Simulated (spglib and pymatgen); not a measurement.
```cif
data_F12V4
_chemical_formula_sum 'V4 F12'
_space_group_name_H-M_alt 'C2/c'
_space_group_IT_number 15
_space_group_name_Hall '-C 2yc'
_cell_length_a 8.98837
_cell_length_b 5.20123
_cell_length_c 5.49950
_cell_angle_alpha 90.000
_cell_angle_beta 123.674
_cell_angle_gamma 90.000
loop_
_atom_site_label
_atom_site_type_symbol
_atom_site_symmetry_multiplicity
_atom_site_Wyckoff_symbol
_atom_site_fract_x
_atom_site_fract_y
_atom_site_fract_z
_atom_site_occupancy
V1 V 4 d 0.25000 0.25000 0.50000 1
F1 F 8 f 0.30958 0.05096 0.26058 1
F2 F 4 e 0.00000 0.12627 0.25000 1
```

List the strongest reflections for Mo Kα radiation (λ = 0.71073 Å).

Simulated powder pattern, Mo Kα, λ = 0.71073 Å (kinematic, ideal powder, no thermal factors, no anomalous dispersion; the 30 strongest lines at most, above 1 %, up to 2θ = 45°):

```tsv
2θ (°)	d (Å)	I/Imax (%)	hkl
10.80	3.775	100	(-1 1 1)
10.90	3.740	47	(200)
14.89	2.743	8.3	(-2 0 2)
15.00	2.722	20	(111)
15.74	2.596	6.3	(-3 1 1)
18.03	2.268	14	(-3 1 2)
18.08	2.261	12	(021)
18.19	2.248	15	(310)
19.16	2.135	4.3	(220)
21.71	1.887	22	(-2 2 2)
21.91	1.870	9.8	(400)
23.77	1.725	16	(-3 1 3)
23.88	1.718	18	(022)
24.02	1.708	16	(311)
24.82	1.654	8.0	(-4 2 2)
24.83	1.653	5.6	(-1 3 1)
24.95	1.645	6.8	(-5 1 1)
25.55	1.607	3.6	(-1 1 3)
26.87	1.529	4.7	(-5 1 3)
26.97	1.524	4.9	(131)
27.07	1.518	4.5	(420)
27.40	1.501	14	(-3 3 1)
27.45	1.498	6.7	(-6 0 2)
30.03	1.372	4.1	(-4 0 4)
30.27	1.361	6.0	(222)
31.45	1.311	3.6	(113)
33.62	1.229	4.2	(-7 1 3)
33.64	1.228	4.8	(240)
33.70	1.226	3.7	(-5 3 1)
36.19	1.144	3.2	(004)
```

The structure is the DFT-relaxed one (GGA, GGA+U or r2SCAN) of Materials Project entry mp-1178903. (spglib and pymatgen; tolerance 0.01 Å.)
